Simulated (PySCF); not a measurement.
A structure optimised at ωB97X-D3(BJ)/def2-SVP, used in a PySCF frequency run:

```xyz
11

B     -0.4243     0.4258     0.6824
C      0.2730    -0.8293     0.0532
C     -0.6272    -1.6403    -0.8404
C     -0.4010    -1.8889    -2.1316
H      0.5523    -1.4363     0.9420
H      1.2193    -0.5663    -0.4456
H     -1.5449    -2.0272    -0.3780
H      0.4986    -1.5189    -2.6367
H     -1.1061    -2.4725    -2.7312
Cl     0.5077     1.8585     1.0818
H     -1.5981     0.4495     0.9606
```
Charge 0, spin multiplicity 1.

### Question
Write its SMILES and formula.

### Answer
C=CCBCl, C3H6BCl

### Question
What are its rotational constants (standard atomic weights)?

### Answer
15.914, 1.4255, 1.3933 GHz
